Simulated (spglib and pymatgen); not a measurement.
Simulated powder pattern, Cu Kα1, λ = 1.54056 Å (kinematic, ideal powder, no thermal factors, no anomalous dispersion; the 14 strongest lines at most, above 1 %, up to 2θ = 90°):

```csv
2θ (°),I/Imax (%)
45.13,100
65.73,15
83.30,28
```

Problem. Which structure gives this pattern?
A. FeGe2, I4/mcm (No. 140), a = b = 5.9191 Å, c = 4.9028 Å, α = β = γ = 90.00°
B. FeCo, Pm-3m (No. 221), a = b = c = 2.8390 Å, α = β = γ = 90.00°
C. Fe3Ge, Pm-3m (No. 221), a = b = c = 3.6605 Å, α = β = γ = 90.00°
D. Fe2Si, P-3m1 (No. 164), a = b = 3.8999 Å, c = 4.8174 Å, α = β = 90.00°, γ = 120.00°

Solution. B, FeCo, Pm-3m (No. 221), a = b = c = 2.8390 Å, α = β = γ = 90.00°

Other candidates: FeGe2, DFT-relaxed, Materials Project mp-21117; Fe3Ge, DFT-relaxed, Materials Project mp-20344; Fe2Si, DFT-relaxed, Materials Project mp-22787.

The structure is the DFT-relaxed one (GGA, GGA+U or r2SCAN) of Materials Project entry mp-2090. (spglib and pymatgen; tolerance 0.01 Å.)
